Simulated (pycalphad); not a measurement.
All values are pycalphad results on the COST 507 light-alloy database (1999) (1 atm), not direct measurements. The data set is of 1999 and partly superseded. Amounts are mole fractions of atoms.

Question: Give the equilibrium state of W-2.789Al (wt.%) at 2477 °C.

Answer: BCC_A2, fraction 0.810, with 0.81 Al wt.%; LIQUID, fraction 0.190, with 20.3 Al wt.%.

Question: Give the equilibrium state of W-2.789Al (wt.%) at 1652 °C.

Answer: BCC_A2, fraction 0.886, with 1.6 Al wt.%; AL2W, fraction 0.114, with 22.7 Al wt.%.

Database names, with the compositions (at.%) that they take in these runs: AL2W: Al 67 W 33. BCC_A2 is bcc.
